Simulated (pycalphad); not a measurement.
# Effect of Zn content in Al-Zn-Sn

Source of the numbers: pycalphad with the COST 507 light-alloy database (1999); pressure 1 atm. The database dates from 1999; later assessments differ in places, in temperatures and in the compounds included. Phase fractions are per mole of atoms.

```
alloy                      liquidus (°C)  first solid  solidus (°C)                      phases at 277 °C
-------------------------  -------------  -----------  ------------  ------------------------------------
Al-6.521Zn-9.893Sn (wt.%)              …          fcc             …                 fcc 0.97, liquid 0.03
Al-9.598Zn-9.707Sn (wt.%)            629          fcc           202                 fcc 0.97, liquid 0.03
Al-12.56Zn-9.528Sn (wt.%)            624          fcc           198                 fcc 0.97, liquid 0.03
Al-23.4Zn-8.873Sn (wt.%)             605          fcc           198                 fcc 0.96, liquid 0.04
Al-32.84Zn-8.303Sn (wt.%)            587          fcc           198  fcc 0.92, liquid 0.04, hcp (Zn) 0.04
```

**Question.** Some entries are withheld; supply them.

**Answer.** 
- Al-6.521Zn-9.893Sn (wt.%), liquidus (°C): 634
- Al-6.521Zn-9.893Sn (wt.%), solidus (°C): 209
